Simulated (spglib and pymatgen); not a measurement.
This cell was written in a non-standard basis with a shifted origin.

```yaml
crystal:
  lattice:
    - [7.26273, 8.51473, -4.70938]
    - [1.70422, 9.81915, -3.84106]
    - [1.70874, -9.54112, 6.06608]
  atoms:
    - { symbol: Co, position: [0.00281, 0.60548, 0.01362] }
    - { symbol: Ga, position: [0.50281, 0.48460, 0.51362] }
    - { symbol: Ga, position: [0.50281, 0.10548, 0.51362] }
    - { symbol: Ga, position: [0.00281, 0.22636, 0.51362] }
    - { symbol: Ga, position: [0.50281, 0.79951, 0.01362] }
    - { symbol: Ga, position: [0.00281, 0.60548, 0.51362] }
    - { symbol: Ga, position: [0.00281, 0.98460, 0.51362] }
    - { symbol: Ga, position: [0.50281, 0.72636, 0.51362] }
    - { symbol: Ga, position: [0.50281, 0.41145, 0.01362] }
    - { symbol: Sc, position: [0.00281, 0.29693, 0.01362] }
    - { symbol: Sc, position: [0.00281, 0.91403, 0.01362] }
```

Problem. Determine the space group and list the independent atoms.

Solution. Tetragonal, point group 4/mmm, Pearson symbol tP11; the primitive cell holds 11 atoms. Sites, in one of the equivalent choices of origin:

Space group P4/mmm (No. 123); a = b = 4.084 Å, c = 10.681 Å, α = β = γ = 90.00°

```csv
atom,site,symmetry,x,y,z
Sc,2g,4mm,0.0000,0.0000,0.3085
Ga,4i,2mm.,0.0000,0.5000,0.1209
Ga,2h,4mm,0.5000,0.5000,0.3060
Ga,2e,mmm.,0.0000,0.5000,0.5000
Co,1a,4/mmm,0.0000,0.0000,0.0000
```

Coordinates from mp-1206867 of the Materials Project (computed, not measured). By spglib and pymatgen, symprec 0.01 Å.
